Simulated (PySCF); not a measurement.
Gas-phase reaction: AlCl₃.H₂O = AlCl₃ + H₂O

Method: PySCF energies plus ideal-gas RRHO corrections (1 bar). † marks an energy on the PBE0/def2-TZVP geometry and frequencies; other levels use their own. MP2 and CCSD(T) freeze the core. 6-31G* has spherical d functions here. All species are closed-shell singlets. Adducts (AlCl₃.H₂O) have no counterpoise correction, and HF, PBE, BLYP, B3LYP and PBE0 lack dispersion. AlCl₃.H₂O: computed as isolated molecules; such fragments, hydroxides, amides, oligomers or adducts are transient or little studied in the gas. MP2 isn't extrapolated to the basis-set limit; its ΔH°(298 K) is 133.5 kJ in def2-SVP and 112.1 kJ in def2-TZVPP. CCSD(T) isn't extrapolated to the basis-set limit; its ΔH°(298 K) is 128.7 kJ in def2-SVP and 109.9 kJ in def2-TZVPP. The harmonic model lacks anharmonicity and excited electronic states, which grow with temperature; levels with a mode under 35 cm⁻¹ are left out. Soft modes under 120 cm⁻¹ make the harmonic entropy rough for AlCl₃.H₂O.

| level | ΔE electronic, kJ | ΔH°(298 K), kJ | ΔS°(298 K), J/K | ΔG°(2500 K), kJ |
|---|---|---|---|---|
| CCSD(T)/def2-SVP† | 136 | 129 | 125 | -143 |
| CCSD(T)/def2-TZVPP† | 117 | 110 | 125 | -162 |
| HF/6-31G* | 129 | 121 | 125 | -151 |
| HF/def2-TZVP† | 110 | 102 | 125 | -170 |
| MP2/def2-SVP† | 141 | 134 | 125 | -138 |
| PBE/def2-SVP | 143 | 136 | 128 | -145 |
| PBE0/def2-SVP† | 146 | 139 | 125 | -133 |
| LDA/def2-TZVP† | 145 | 137 | 125 | -135 |
ΔH° is lowest at HF/def2-TZVP† and highest at PBE0/def2-SVP†. No reference value is set beside these.
